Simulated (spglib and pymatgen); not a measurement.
## BaAu$_{2}$ in P6/mmm

```cif
data_Au2Ba
_chemical_formula_sum 'Ba1 Au2'
_space_group_name_H-M_alt 'P6/mmm'
_space_group_IT_number 191
_space_group_name_Hall '-P 6 2'
_cell_length_a 4.86043
_cell_length_b 4.86043
_cell_length_c 4.21406
_cell_angle_alpha 90.000
_cell_angle_beta 90.000
_cell_angle_gamma 120.000
loop_
_atom_site_label
_atom_site_type_symbol
_atom_site_symmetry_multiplicity
_atom_site_Wyckoff_symbol
_atom_site_fract_x
_atom_site_fract_y
_atom_site_fract_z
_atom_site_occupancy
Ba1 Ba 1 a 0.00000 0.00000 0.00000 1
Au1 Au 2 d 0.33333 0.66667 0.50000 1
```

### Question
Describe the stacking of atomic layers parallel to (110) and the surface mesh of an ideal cut.

### Answer
Surface mesh 4.214 Å × 8.419 Å, angle 90.0°, area 35.48 Å². The stacking repeats (up to a lateral shift) every 2.430 Å. Layers (atoms within 0.1 Å grouped), per mesh:

```
layer  height (Å)   atoms  gap to next (Å)
-----  ----------  ------  ---------------
1            0.00  Au2 Ba             2.43
```

Structure: Materials Project mp-30363, relaxed with DFT. Analysis: spglib and pymatgen, 0.01 Å.
